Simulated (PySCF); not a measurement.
Gas-phase reaction: 4 PH + 3 H2O → HPO3 + 3 PH3

Energies from PySCF, thermal terms from the rigid-rotor harmonic-oscillator model, ideal gas at 1 bar. † marks an energy on the PBE0/def2-TZVP geometry and frequencies; other levels use their own. MP2 freezes the core. Open shells (unrestricted): PH (multiplicity 3); the rest are closed-shell singlets. HPO3: computed as isolated molecules; such fragments, hydroxides, amides, oligomers or adducts are transient or little studied in the gas. MP2 isn't extrapolated to the basis-set limit; its ΔH°(298 K) is -759.8 kJ in def2-SVP and -900.0 kJ in def2-TZVPP. The harmonic model lacks anharmonicity and excited electronic states, which grow with temperature; levels with a mode under 35 cm⁻¹ are left out. Internal rotation in HPO3 is treated as a harmonic vibration of one conformer, which makes the entropy rough.

ΔH° and ΔS° at 298 K: BLYP/def2-TZVP† -916 kJ, -441 J/K; MP2/def2-SVP† -760 kJ, -441 J/K; PBE0/def2-SVP† -827 kJ, -441 J/K; PBE0/def2-TZVP -904 kJ, -441 J/K.

Task: With the heat capacities included, give log10 K (1 bar) at 500, 800, 1200, 1800, 2000 K from BLYP/def2-TZVP†, MP2/def2-SVP†, PBE0/def2-SVP†, PBE0/def2-TZVP.

Result: 
```json
[
 {"T (K)": "500", "BLYP/def2-TZVP†": "72.4", "MP2/def2-SVP†": "56.2", "PBE0/def2-SVP†": "63.1", "PBE0/def2-TZVP": "71.2"},
 {"T (K)": "800", "BLYP/def2-TZVP†": "36.4", "MP2/def2-SVP†": "26.2", "PBE0/def2-SVP†": "30.6", "PBE0/def2-TZVP": "35.6"},
 {"T (K)": "1200", "BLYP/def2-TZVP†": "16.5", "MP2/def2-SVP†": "9.7", "PBE0/def2-SVP†": "12.6", "PBE0/def2-TZVP": "16.0"},
 {"T (K)": "1800", "BLYP/def2-TZVP†": "3.5", "MP2/def2-SVP†": "-1.0", "PBE0/def2-SVP†": "0.9", "PBE0/def2-TZVP": "3.1"},
 {"T (K)": "2000", "BLYP/def2-TZVP†": "0.9", "MP2/def2-SVP†": "-3.1", "PBE0/def2-SVP†": "-1.4", "PBE0/def2-TZVP": "0.6"}
]
```
